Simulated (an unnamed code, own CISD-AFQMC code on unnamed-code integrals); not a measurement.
CHF, SMILES `[CH]F` (excited triplet) (charge 0, multiplicity 3). This triplet is an excited state, 0.66 eV above the relaxed singlet at the level composite: frozen-core CCSD(T) with HF/cc-pVQZ and the correlation energy extrapolated as X^-3 from cc-pVTZ and cc-pVQZ, plus CCSDT(Q) minus CCSD(T) in cc-pVDZ // PBE0-D3(BJ)/def2-TZVP (unnamed code).

Cartesian coordinates (Å):
```xyz
3

C     -0.0998     0.3800     0.0000
F      1.0960    -0.1421     0.0000
H     -0.9963    -0.2379     0.0000
```
Charge 0, spin multiplicity 3.

Frozen-core correlation energies in cc-pVDZ at a geometry from PBE0-D3(BJ)/def2-TZVP, on an HF energy of -137.77443 Ha (<S^2> = 2.01). Wave-function levels are from the unnamed code, the walk from an own CISD-AFQMC code on the unnamed code integrals (time step 0.005/Ha, trial state from CCSD amplitudes, largest double 0.03).

```
level     correlation energy (mHa)
--------  ------------------------
MP2                         -273.2
CCSD                        -290.2
CCSD(T)                     -295.7
CCSDT(Q)                    -296.8
```

### Question
What correlation energy does phaseless AFQMC give, and where does it lie among these levels?

### Answer
-296.4 ± 0.3 mHa (one standard error). AFQMC minus each level: MP2 -23.2 mHa, CCSD -6.2 mHa, CCSD(T) -0.7 mHa, CCSDT(Q) +0.4 mHa.
